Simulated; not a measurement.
**Stack of Nb2NO2 MXene under W2CCl2 MXene, unshifted in a perpendicular field**

Wanted: the out-of-plane response of the stack of Nb2NO2 MXene under W2CCl2 MXene, unshifted. A positive field points along +c.

Main program and level: unnamed code; plane-wave DFT, PBE-D3(BJ), built-in PAW.

Most raw output is cut from this account.

**1. The structure**

The cell holds 10 atoms: 2 O, 2 Nb, 1 N, 2 Cl, 2 W and 1 C. Cell: a = 3.102 Å, b = 3.102 Å, c = 58.361 Å, α = 90.0°, β = 90.0°, γ = 120.0°. Regions: layer 1: Nb2NO2 MXene, 5 atoms (2 O, 2 Nb and 1 N); layer 2: W2CCl2 MXene, 5 atoms (2 Cl, 2 W and 1 C). Vacuum lies along c.

Structure file:

```cif
data_structure
_symmetry_space_group_name_H-M 'P 1'
_symmetry_Int_Tables_number 1
_cell_length_a 3.1022
_cell_length_b 3.1022
_cell_length_c 58.3613
_cell_angle_alpha 90.000
_cell_angle_beta 90.000
_cell_angle_gamma 120.000
_cell_volume 486.42
loop_
_atom_site_label
_atom_site_type_symbol
_atom_site_fract_x
_atom_site_fract_y
_atom_site_fract_z
_atom_site_occupancy
O1 O 0.33333 0.66667 0.38296 1
Nb2 Nb 0.66667 0.33333 0.40325 1
N3 N 0.00000 0.00000 0.42407 1
Nb4 Nb 0.33333 0.66667 0.44488 1
O5 O 0.66667 0.33333 0.46517 1
Cl6 Cl 0.33333 0.66667 0.51658 1
W7 W 0.66667 0.33333 0.54568 1
C8 C 0.00000 0.00000 0.56681 1
W9 W 0.33333 0.66667 0.58794 1
Cl10 Cl 0.66667 0.33333 0.61704 1
```

**2. Relaxing the slab**

The starting cell is a guess, so the in-plane lattice and the atoms are relaxed first, with the slab cut off from its images along the normal.

The input, input.yaml:

```yaml
crystal:
  lattice:
    - [3.102242, 0.0, 0.0]
    - [-1.551121, 2.6866203807, 0.0]
    - [0.0, 0.0, 58.3613084416]
  atoms:
    - { symbol: O, position: [0.3333333333, 0.6666666667, 0.3829592001] }
    - { symbol: Nb, position: [0.6666666667, 0.3333333333, 0.4032495343], spin: 1.0 }
    - { symbol: "N", position: [0.0, 0.0, 0.4240667742] }
    - { symbol: Nb, position: [0.3333333333, 0.6666666667, 0.4448840141], spin: 1.0 }
    - { symbol: O, position: [0.6666666667, 0.3333333333, 0.4651743483] }
    - { symbol: Cl, position: [0.3333333333, 0.6666666667, 0.5165782678] }
    - { symbol: W, position: [0.6666666667, 0.3333333333, 0.5456790492] }
    - { symbol: C, position: [0.0, 0.0, 0.5668095338] }
    - { symbol: W, position: [0.3333333333, 0.6666666667, 0.5879400184] }
    - { symbol: Cl, position: [0.6666666667, 0.3333333333, 0.6170407999] }
  periodic: [true, true, false]
magnetization:
  spin_polarized: true
kpoints:
  mp_grid: { grid: [12, 12, 1] }
hamiltonian:
  xc: pbe
  dispersion: d3bj
scf:
  occupations: { method: fermi_dirac, width: 0.05 }
  convergence: { dr2_threshold: 1.0e-09 }
relax:
  f_tol: 0.004
  max_steps: 90
  cell: {}
output:
  write_potential: true
  write_density: true
  volumetric_format: npy
```

Run with:

```sh
dft run input.yaml --threads 4 --pin off --max-ram 6144MiB --backend cpu --events-out ev --progress --plain --runs-dir out
```

Run time: 8.1 min. Hardware: 4 threads of Intel Xeon Platinum 8375C at 2.90GHz (Ice Lake), shared host; peak memory 1.8 GiB.

Relaxation path:

```
step  energy less that of the first step (eV)  largest force component (eV/Å)  volume (Å³)
   1                                   0.0000                          1.7823       486.41
   2                                  -0.4301                          0.9522       481.78
   3                                  -0.5141                          0.9688       478.52
   4                                  -0.7054                          0.8977       482.42
   5                                  -0.8593                          0.4843       493.25
   6                                  -0.9383                          0.2114       508.91
   7                                  -0.9354                          0.4526       512.23
   8                                  -0.9407                          0.0828       510.11
   9                                  -0.9410                          0.0141       510.74
  10                                  -0.9408                          0.0085       511.30
  11                                  -0.9407                          0.0067       511.46
  12                                  -0.9407                          0.0009       511.46
 13*                                  -0.9580                          0.0010       511.46
  14                                  -0.9576                          0.0245       512.62
  15                                  -0.9576                          0.0011       512.70
 16*                                  -0.9582                          0.0011       512.70
```

Relaxation steps marked * repeat the geometry before them on a plane-wave basis chosen anew for their cell, so energy and pressure can jump there. Relaxation step 7 was tried and not accepted.

Forces are held to the 6 operations that the run works with; a distortion that breaks them can't arise in this run.

```csv
cell as run,before,after,change
a (Å),3.102,3.185,+2.7 %
b (Å),3.102,3.185,+2.7 %
```

The atoms that moved most (Å, along periodic axes as changes of fractional coordinates times the final cell, across vacuum about the mean position):

```
atom     dx     dy      dz  length
  W9  0.000  0.000  -0.477   0.477
  O1  0.000  0.000   0.419   0.419
 Nb2  0.000  0.000   0.278   0.278
Cl10  0.000  0.000  -0.270   0.270
  C8  0.000  0.000  -0.245   0.245
  N3  0.000  0.000   0.243   0.243
 Nb4  0.000  0.000   0.205   0.205
 Cl6  0.000  0.000  -0.203   0.203
```

Numbers from this step:

```
energy at zero smearing : -33810.7727 eV
```

The lattice constant a goes from 3.102 to 3.185 Å.

**3. Atoms held, field 0, start network**

A sawtooth potential applies the field, turning back in the middle of the vacuum. With the dipole correction the typed value is the field outside the slab. The induced dipole is small, so the SCF threshold is tight.

The cell differs from the one that the last finished run ended in (c 58.361 → 30.972 Å).

The input, input.yaml:

```yaml
crystal:
  lattice:
    - [3.1849561213, 0.0, 0.0]
    - [-1.5924780606, 2.758252911, 0.0]
    - [0.0, 0.0, 30.9723058614]
  atoms:
    - { symbol: O, position: [0.3333333333, 0.6666666667, 0.2905821749] }
    - { symbol: Nb, position: [0.6666666667, 0.3333333333, 0.3242572296] }
    - { symbol: "N", position: [0.0, 0.0, 0.3623411425] }
    - { symbol: Nb, position: [0.3333333333, 0.6666666667, 0.4003424365] }
    - { symbol: O, position: [0.6666666667, 0.3333333333, 0.4346978574] }
    - { symbol: Cl, position: [0.3333333333, 0.6666666667, 0.5222633409] }
    - { symbol: W, position: [0.6666666667, 0.3333333333, 0.5825616716] }
    - { symbol: C, position: [0.0, 0.0, 0.6155846779] }
    - { symbol: W, position: [0.3333333333, 0.6666666667, 0.647898972] }
    - { symbol: Cl, position: [0.6666666667, 0.3333333333, 0.7094178251] }
kpoints:
  mp_grid: { grid: [18, 18, 1] }
  band_path:
    path: [[0, 0, 0], [0.5, 0, 0], [0.33333333, 0.33333333, 0], [0, 0, 0]]
    npoints: 16
hamiltonian:
  xc: pbe
  dispersion: d3bj
scf:
  occupations: { method: fermi_dirac, width: 0.02585 }
  convergence: { dr2_threshold: 1.0e-10 }
efield:
  axis: 3
  dipole_correction: true
  ramp_position: 0.97
  ramp_width: 0.06
  amplitude: 0
output:
  dos: { projected: true, e_range: [-6, 5] }
  bader: true
  write_potential: true
  write_density: true
  volumetric_format: npy
  elf: true
```

Wall time 45 s (4 threads); peak memory 1.3 GiB.

This step gave:

```yaml
energy_at_zero_smearing: -33810.7771 eV
work_function_upper_face: 4.210 eV
work_function_lower_face: 5.598 eV
dipole_along_the_normal: 0.06741 e·Å
step_between_the_vacuum_levels: -1.388 eV
```

Running mean over a fixed 2.7 Å (it still follows the layers) of the planar mean; the ramp of the sawtooth is left out. The electron's electrostatic potential energy less the Fermi level by z:

z (Å), electron's electrostatic potential energy less the Fermi level (eV) and a bar from the least value:
```
        4        5.6 ##############################
        5        5.6 ##############################
        6        5.6 ##############################
        7        5.3 ##############################
        8        1.4 ########################
        9       -7.3 #############
       10      -13.0 #####
       11      -14.9 ##
       12      -13.8 ####
       13      -10.4 ########
       14       -2.9 ###################
       15       -0.9 #####################
       16       -3.8 #################
       17      -10.6 ########
       18      -13.0 #####
       19      -16.7 
       20      -13.3 #####
       21      -10.9 ########
       22       -4.5 ################
       23       -0.7 #####################
       24        3.6 ###########################
       25        4.2 ############################
       26        4.2 ############################
       27        4.2 ############################
```

The density of states has structure finer than the step of the table below, so its rows give means over 0.2 eV, whole bins alone (the curve runs from -6 to 1.99 eV). Peaks (eV: height): -5.86: 14.6, -5.67: 15.7, -5.42: 14.2, -4.48: 15.9, -3.55: 23.8, 0.18: 13.1, 1.53: 17.2.

Table of density of states by energy, zero at the Fermi level; means over each step:

```
energy (eV)  density of states (states/eV a cell)
       -5.8                                  11.9
       -5.6                                  9.57
       -5.4                                  10.5
       -5.2                                  7.36
       -5.0                                  5.94
       -4.8                                  7.28
       -4.6                                  9.87
       -4.4                                  9.89
       -4.2                                  7.17
       -4.0                                  6.96
       -3.8                                  5.40
       -3.6                                  7.44
       -3.4                                  3.21
       -3.2                                  2.74
       -3.0                                  1.29
       -2.8                                 0.631
       -2.6                                 0.914
       -2.4                                  1.89
       -2.2                                  1.25
       -2.0                                  1.21
       -1.8                                  1.14
       -1.6                                  2.77
       -1.4                                  2.38
       -1.2                                  5.28
       -1.0                                  3.77
       -0.8                                  2.33
       -0.6                                  1.96
       -0.4                                  3.34
       -0.2                                  4.77
        0.0                                  4.61
        0.2                                  7.29
        0.4                                  4.53
        0.6                                  4.53
        0.8                                  5.96
        1.0                                  6.20
        1.2                                  7.16
        1.4                                  5.90
        1.6                                  11.7
        1.8                                  5.47
```

Projected DOS per atom over height of the atomic layer and energy from the Fermi level. Layers: O Nb N Nb O Cl W C W Cl from below.

Ten even steps from '0' (0.00 states/eV) to '9' (2.54 states/eV), each cell a mean:
```
0414004040
0716006060
0606005050
0303005050
0202005050
0203015040
0101003030
0101001010
1303102030
1202101010
0000001010
0000001010
0000001010
0000001010
1010111011
5030511012
4121431014
9221931012
7102841013
3101442124
4202362427
5424553437
```
Columns: height of the atomic layer (Å) from 9 to 22.0 (not evenly spaced); rows upwards: energy from the Fermi level (eV) from -5.96 to 1.96.

The electronic bands at the labelled points (eV, zero at the Fermi level):

```csv
point,band 41,band 42,band 43,band 44,band 45,band 46,band 47,band 48
Γ,-3.11,-3.11,-1.28,-1.28,-1.25,-0.07,0.17,0.17
halfway,-3.48,-1.73,-1.47,-1.19,-0.25,0.09,0.44,0.52
M,-3.55,-1.72,0.01,0.51,0.70,1.01,1.04,1.22
halfway,-3.57,-1.11,-1.06,-0.42,0.65,0.76,0.88,1.31
K,-2.15,-1.83,-1.81,-0.02,-0.01,0.01,0.91,1.11
halfway,-3.41,-2.49,-1.06,-0.44,-0.30,0.14,0.15,1.12
Γ,-3.11,-3.11,-1.28,-1.28,-1.25,-0.07,0.17,0.17
```

Electrostatic potential energy in the ca plane at fractional y = 0.333, with atoms of Nb and O and W and Cl within 0.2 Å of it. With pseudopotentials it is smooth inside the atoms' cores, unlike the true potential.

Ten even steps from '0' (-60 eV) to '9' (10 eV), each cell a mean:
```
99999986435788888888999999998644578888888668
99999873001589998534899999987300158999984224
99999861000489998313799999986200048999973113
99999973001689988545899999987310268899985224
99999987546888888889999999998754688888888778
99999998888888767899999998889888888767889999
99999999989888766789999998889998888766789999
99999998888888777899999998888888888777889999
```
Columns run along c (16.0 Å, from fractional 0.22 to 0.74 of the cell; values clipped at the 3rd and 97th percentile), rows up along a (3.2 Å). Atoms in or near the plane, at fractional coordinates: Nb at (0.32, 0.67), O at (0.43, 0.67), W at (0.58, 0.67), Cl at (0.71, 0.67).

Valence density in the ca plane at fractional y = 0.333, with atoms of Nb and O and W and Cl within 0.2 Å of it. It is the smooth field of the valence electrons, not physical close to the nuclei.

Ten even steps from '0' (0.0 e/Å³) to '9' (6.9 e/Å³), each cell a mean:
```
01221000000110000000000122100000001110000000
03664100001364100000000367510000002222000000
14766100001697100000001576620000012102100000
02564100000353100000000366410000001221000000
00111000000010000000000012100000000110000000
00000000000000000000000000000110000000000000
00000000010000000000000000001111000000000000
00000000000000000000000000000000000000000000
```
Columns run along c (16.0 Å, from fractional 0.29 to 0.81 of the cell), rows up along a (3.2 Å). Atoms in or near the plane, at fractional coordinates: Nb at (0.32, 0.67), O at (0.43, 0.67), W at (0.58, 0.67), Cl at (0.71, 0.67).

ELF in the ca plane at fractional y = 0.333, with atoms of Nb and O and W and Cl within 0.2 Å of it. It is the smooth field of the valence electrons, not physical close to the nuclei.

Ten even steps from '0' (0.00) to '9' (0.87), each cell a mean:
```
00001213664233112688620135531356434321258999
00000027878422126889950000112676743322379789
00000048538522137747960000013741752322488459
00000027888422126889850001112676733322379889
00012222553233112577510145542245334321158999
00024553112453232122100478874222455333113554
00135665213663234100001689984223565334211100
00024552112453222123100478873122355322124665
```
Columns run along c (16.0 Å, from fractional 0.22 to 0.74 of the cell), rows up along a (3.2 Å). Atoms in or near the plane, at fractional coordinates: Nb at (0.32, 0.67), O at (0.43, 0.67), W at (0.58, 0.67), Cl at (0.71, 0.67).

The work function of the upper face is 4.21 eV.

**4. Single point, field 0.1 V/Å**

input.yaml, as its differences from that of step 3:

```diff
@@ -30,8 +30,6 @@
   dipole_correction: true
-  ramp_position: 0.97
-  ramp_width: 0.06
-  amplitude: 0
+  ramp_position: 0.9587
+  ramp_width: 0.0943
+  amplitude: 0.1
 output:
-  dos: { projected: true, e_range: [-6, 5] }
-  bader: true
   write_potential: true
@@ -39,2 +37 @@
   volumetric_format: npy
-  elf: true
```

It took 26 s on 4 threads; peak memory 1.3 GiB.

The dipole is 0.137 e·Å, 0.0697 e·Å from its value without field.

**5. Single point, field -0.1 V/Å**

input.yaml, as its differences from that of step 4:

```diff
@@ -32,3 +32,3 @@
   ramp_width: 0.0943
-  amplitude: 0.1
+  amplitude: -0.1
 output:
```

Elapsed: 27 s, on 4 threads; peak memory 1.3 GiB; 1.8 min of CPU time.

The dipole is -0.00232 e·Å, -0.0697 e·Å from its value without field.

**6. Single point, field 0.5 V/Å**

input.yaml, as its differences from that of step 5:

```diff
@@ -30,5 +30,5 @@
   dipole_correction: true
-  ramp_position: 0.9587
-  ramp_width: 0.0943
-  amplitude: -0.1
+  ramp_position: 0.9059
+  ramp_width: 0.1998
+  amplitude: 0.5
 output:
```

Wall time 25 s (4 threads); peak memory 1.3 GiB.

The dipole is 0.416 e·Å, 0.348 e·Å from its value without field.

**7. Atoms held, field -0.3 V/Å**

input.yaml, as its differences from that of step 6:

```diff
@@ -30,6 +30,8 @@
   dipole_correction: true
-  ramp_position: 0.9059
-  ramp_width: 0.1998
-  amplitude: 0.5
+  ramp_position: 0.9564
+  ramp_width: 0.0989
+  amplitude: -0.3
 output:
+  dos: { projected: true, e_range: [-6, 5] }
+  bader: true
   write_potential: true
@@ -37 +39,2 @@
   volumetric_format: npy
+  elf: true
```

Elapsed: 50 s, on 4 threads; peak memory 1.3 GiB; 3.3 min of CPU time.

The dipole is -0.142 e·Å, -0.209 e·Å from its value without field.

**8. Response, atoms held**

This step: plane-wave DFT, PBE-D3(BJ), built-in PAW; response to a field along the normal, atoms held.

The dipoles give the slope, and the difference of two potentials shows where the field is screened.

This step gave:

* equivalent conductor thickness p/(ε₀AE): 14.36 Å
* distance between the outer atoms: 12.97 Å

Table of dipole of the cell by applied field:

| applied field (V/Å) | dipole of the cell (e·Å) |
| --- | --- |
| -0.300 | -0.142 |
| -0.100 | -0.00232 |
| 0.000 | 0.0674 |
| 0.100 | 0.137 |
| 0.500 | 0.416 |

Local field over the applied field, running mean. From the potentials at -0.1 and 0.1 V/Å; running mean over 2.5 Å. Table of local field over applied field by z:

```
z (Å)  local field over applied field
    5                           0.999
    6                           0.992
    7                           0.924
    8                           0.667
    9                           0.321
   10                          0.0888
   11                          0.0170
   12                        -0.00533
   13                        -0.00486
   14                        -0.00397
   15                        -0.00256
   16                         -8.1e-4
   17                         0.00165
   18                        -0.00319
   19                         -8.3e-4
   20                          0.0398
   21                          0.0728
   22                           0.207
   23                           0.521
   24                           0.846
   25                           0.976
   26                           0.997
```

(Continued in part 2 of 2.)

[Logs are printed without paths, hosts, clocks, repeated set-up lines and the standing remarks that a program may print on its own settings, such as how far it seeks lower states.]

[Hosts, paths, dates, database ids (printed as entryN), source tags and the programs' standing remarks are cut or masked in the printed files.]

[Maps of the electrostatic potential energy from the program leave out the sawtooth potential of an applied field or a dipole correction, so their vacuum need not be flat; planar profiles and work functions include it.]

[The density of states shown here was stored with 400 of the rows of the run's finer table, so its peaks can read low, often by over a quarter, or be missed, and its means over a window can be off by a tenth or more.]
